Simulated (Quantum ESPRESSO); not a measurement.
## Input and output of a self-consistent single point for La (P6_3/mmc, 4 atoms in the cell) (Quantum ESPRESSO)

Method of the run: PBE, GBRV 1.5 ultrasoft (PBE) pseudopotentials (plane waves; Quantum ESPRESSO).

This input was run:

```fortran
&CONTROL
  calculation = 'scf',
  outdir = './work',
  pseudo_dir = './',
  verbosity = 'high',
  tprnfor = .true.,
  tstress = .true.,
/
&SYSTEM
  ibrav = 0,
  celldm(1) = 7.099376579,
  nat = 4,
  ntyp = 1,
  ecutwfc = 40,
  ecutrho = 200,
  occupations = 'smearing',
  smearing = 'marzari-vanderbilt',
  degauss = 0.019992,
/
&ELECTRONS
  conv_thr = 1.0d-9,
/
ATOMIC_SPECIES
La   138.9055  la_pbe_v1.uspp.F.UPF
CELL_PARAMETERS {alat}
   1.000000000     0.000000000     0.000000000
  -0.500000000     0.866025404     0.000000000
   0.000000000     0.000000000     3.171832742
ATOMIC_POSITIONS {crystal}
La    0.000000000    0.000000000    0.000000000
La    0.000000000    0.000000000    0.500000000
La    0.333333333    0.666666667    0.250000000
La    0.666666667    0.333333333    0.750000000
K_POINTS {automatic}
7 7 2  0 0 0
```

The program printed (abridged):

```
     Message from routine setup:
     using ibrav=0 with symmetry is DISCOURAGED, use correct ibrav instead
     G-vector sticks info
     --------------------
     sticks:   dense  smooth     PW     G-vecs:    dense   smooth      PW
     Sum         685     559    163                46793    33637    5419

     bravais-lattice index     =            0
     lattice parameter (alat)  =       7.0994  a.u.
     unit-cell volume          =     982.8824 (a.u.)^3
     number of atoms/cell      =            4
     number of atomic types    =            1
     number of electrons       =        44.00
     number of Kohn-Sham states=           26
     kinetic-energy cutoff     =      40.0000  Ry
     charge density cutoff     =     200.0000  Ry
     scf convergence threshold =      1.0E-09
     mixing beta               =       0.7000
     number of iterations used =            8  plain     mixing
     Exchange-correlation= SLA  PW   PBE  PBE
                           (   1   4   3   4   0   0   0)

     crystal axes: (cart. coord. in units of alat)
               a(1) = (   1.000000   0.000000   0.000000 )
               a(2) = (  -0.500000   0.866025   0.000000 )
               a(3) = (   0.000000   0.000000   3.171833 )

     reciprocal axes: (cart. coord. in units 2 pi/alat)
               b(1) = (  1.000000  0.577350 -0.000000 )
               b(2) = (  0.000000  1.154701  0.000000 )
               b(3) = (  0.000000 -0.000000  0.315275 )

     ./la_pbe_v1.uspp.F.UPF
     Pseudo is Ultrasoft + core correction, Zval = 11.0
     Using radial grid of  995 points,  8 beta functions with:
     Q(r) pseudized with  8 coefficients,  rinner =    1.700   1.700   1.700
                                                       1.700   1.700   1.700
                                                       1.700

     atomic species   valence    mass     pseudopotential
     La               11.00   138.90550     La( 1.00)

   [... lines left out ...]
         3        La     tau(   3) = (  -0.0000000   0.5773503   0.7929582  )
         4        La     tau(   4) = (   0.5000000   0.2886751   2.3788746  )

   Crystallographic axes

     site n.     atom                  positions (cryst. coord.)
         1        La     tau(   1) = (  0.0000000  0.0000000  0.0000000  )
         2        La     tau(   2) = (  0.0000000  0.0000000  0.5000000  )
         3        La     tau(   3) = (  0.3333333  0.6666667  0.2500000  )
         4        La     tau(   4) = (  0.6666667  0.3333333  0.7500000  )

     number of k points=    16  Marzari-Vanderbilt smearing, width (Ry)=  0.0200
                       cart. coord. in units 2pi/alat
        k(    1) = (   0.0000000   0.0000000   0.0000000), wk =   0.0204082
        k(    2) = (   0.0000000   0.0000000  -0.1576376), wk =   0.0204082
        k(    3) = (   0.0000000   0.1649572   0.0000000), wk =   0.1224490
   [... 13 lines left out ...]

     Dense  grid:    46793 G-vectors     FFT dimensions: (  32,  32, 108)

     Smooth grid:    33637 G-vectors     FFT dimensions: (  30,  30,  96)

     Initial potential from superposition of free atoms

     starting charge      43.8717, renormalised to      44.0000

     negative rho (up, down):  2.775E-01 0.000E+00
     Self-consistent Calculation

     iteration #  1     ecut=    40.00 Ry     beta= 0.70
     Davidson diagonalization with overlap

---- Real-time Memory Report at c_bands before calling an iterative solver
           457 MiB given to the printing process from OS
            76 MiB allocation reported by mallinfo(arena+hblkhd)
------------------
     ethr =  1.00E-02,  avg # of iterations =  2.0

     Threshold (ethr) on eigenvalues was too large:
     Diagonalizing with lowered threshold

     Davidson diagonalization with overlap

---- Real-time Memory Report at c_bands before calling an iterative solver
           498 MiB given to the printing process from OS
            90 MiB allocation reported by mallinfo(arena+hblkhd)
------------------
     ethr =  3.63E-05,  avg # of iterations =  5.2

     negative rho (up, down):  2.309E-01 0.000E+00

     total energy              =    -410.27211567 Ry
     estimated scf accuracy    <       0.02415847 Ry

     iteration #  2     ecut=    40.00 Ry     beta= 0.70
     Davidson diagonalization with overlap

   [... lines left out ...]
     estimated scf accuracy    <       0.02707749 Ry

   [... 9 blocks of this kind left out ...]

     iteration # 13     ecut=    40.00 Ry     beta= 0.70
     Davidson diagonalization with overlap

---- Real-time Memory Report at c_bands before calling an iterative solver
           514 MiB given to the printing process from OS
           103 MiB allocation reported by mallinfo(arena+hblkhd)
------------------
     ethr =  2.01E-11,  avg # of iterations =  4.3

     negative rho (up, down):  2.068E-01 0.000E+00

     total energy              =    -410.27694519 Ry
     estimated scf accuracy    <          2.1E-09 Ry

     iteration # 14     ecut=    40.00 Ry     beta= 0.70
     Davidson diagonalization with overlap

---- Real-time Memory Report at c_bands before calling an iterative solver
           514 MiB given to the printing process from OS
           103 MiB allocation reported by mallinfo(arena+hblkhd)
------------------
     ethr =  4.68E-12,  avg # of iterations =  4.1

     negative rho (up, down):  2.068E-01 0.000E+00
     End of self-consistent calculation

          k = 0.0000 0.0000 0.0000 (  4191 PWs)   bands (ev):

   -21.4004 -21.2923 -21.2779 -21.1656  -5.7882  -5.0728  -5.0676  -4.5228
    -4.5228  -4.4256  -4.4256  -4.4063  -4.4063  -4.3058  -4.3058  -4.2479
     8.2981   9.6511   9.6678   9.7154  12.0773  12.2201  12.7325  12.7326
    12.7919  12.7920

     occupation numbers
     1.0000   1.0000   1.0000   1.0000   1.0000   1.0000   1.0000   1.0000
     1.0000   1.0000   1.0000   1.0000   1.0000   1.0000   1.0000   1.0000
     1.0000   1.0000   1.0000   1.0000   0.0002   0.0000   0.0000   0.0000
     0.0000   0.0000

          k = 0.0000 0.0000-0.1576 (  4150 PWs)   bands (ev):

   -21.3672 -21.3672 -21.2009 -21.2009  -5.5863  -5.5863  -4.5026  -4.5026
    -4.4922  -4.4922  -4.4922  -4.4922  -4.3381  -4.3381  -4.3381  -4.3381
     8.7757   8.7757   9.8077   9.8077  12.3865  12.3865  12.8088  12.8088
    12.8089  12.8090

     occupation numbers
     1.0000   1.0000   1.0000   1.0000   1.0000   1.0000   1.0000   1.0000
     1.0000   1.0000   1.0000   1.0000   1.0000   1.0000   1.0000   1.0000
     1.0000   1.0000   1.0000   1.0000   0.0000   0.0000   0.0000   0.0000
     0.0000   0.0000

   [... 14 blocks of this kind left out ...]

     the Fermi energy is    11.4996 ev

!    total energy              =    -410.27694519 Ry
     estimated scf accuracy    <          8.9E-11 Ry
     smearing contrib. (-TS)   =       0.00241380 Ry
     internal energy E=F+TS    =    -410.27935898 Ry

     The total energy is F=E-TS. E is the sum of the following terms:
     one-electron contribution =     -18.52105752 Ry
     hartree contribution      =      28.36341571 Ry
     xc contribution           =    -196.96507523 Ry
     ewald contribution        =    -223.15664194 Ry

     convergence has been achieved in  14 iterations

     negative rho (up, down):  2.068E-01 0.000E+00

     Forces acting on atoms (cartesian axes, Ry/au):

     atom    1 type  1   force =     0.00000000    0.00000000    0.00000000
   [... zero for the other atoms too ...]

     Total force =     0.000000     Total SCF correction =     0.000000

     negative rho (up, down):  2.068E-01 0.000E+00
          total   stress  (Ry/bohr**3)                   (kbar)     P=        4.90
   0.00000662  -0.00000000   0.00000000            0.97       -0.00        0.00
  -0.00000000   0.00000662  -0.00000000           -0.00        0.97       -0.00
   0.00000000  -0.00000000   0.00008671            0.00       -0.00       12.76

   JOB DONE.
```

The run converged in 14 iterations.

The starting cell comes from a database of computed structures (which also holds hypothetical and non-ambient phases and stackings), without a prior relaxation at this level. Its lattice was rescaled by a random factor within 2.5 % of one.

Cost on one core of a shared machine: roughly 2 min.
